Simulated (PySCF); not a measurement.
Gas-phase reaction: SnCl2 + SnH2 + 2 Cl2 ⇌ 2 SnHCl3

Computed with PySCF (xtb for GFN2) and rigid-rotor harmonic-oscillator thermochemistry at 1 bar. † marks an energy on the PBE0/def2-TZVP geometry and frequencies; other levels use their own. MP2 freezes the core. All species are closed-shell singlets. B3LYP is the form with VWN-RPA correlation. Sn: scalar-relativistic def2 core potential, no spin-orbit coupling. SnH2, SnHCl3: computed as isolated molecules; such fragments, hydroxides, amides, oligomers or adducts are transient or little studied in the gas. MP2 isn't extrapolated to the basis-set limit; its ΔH°(298 K) is -802.3 kJ in def2-SVP and -749.6 kJ in def2-TZVPP. The harmonic model lacks anharmonicity and excited electronic states, which grow with temperature; levels with a mode under 35 cm⁻¹ are left out. Soft modes under 120 cm⁻¹ make the harmonic entropy rough for SnCl2, SnHCl3.

```tsv
level	ΔE electronic, kJ	ΔH°(298 K), kJ	ΔS°(298 K), J/K	ΔG°(1600 K), kJ
B3LYP/def2-TZVP†	-650	-636	-290	-199
BLYP/def2-TZVP†	-595	-582	-290	-145
GFN2-xTB	-292	-285	-271	116
MP2/def2-SVP†	-816	-802	-290	-366
PBE0/def2-SVP†	-740	-726	-290	-290
PBE0/def2-TZVP	-711	-697	-290	-260
LDA/def2-TZVP†	-720	-706	-290	-270
ωB97X-V/def2-TZVP†	-749	-735	-290	-299
```
ΔH° is lowest at MP2/def2-SVP† and highest at GFN2-xTB. No reference value is set beside these.
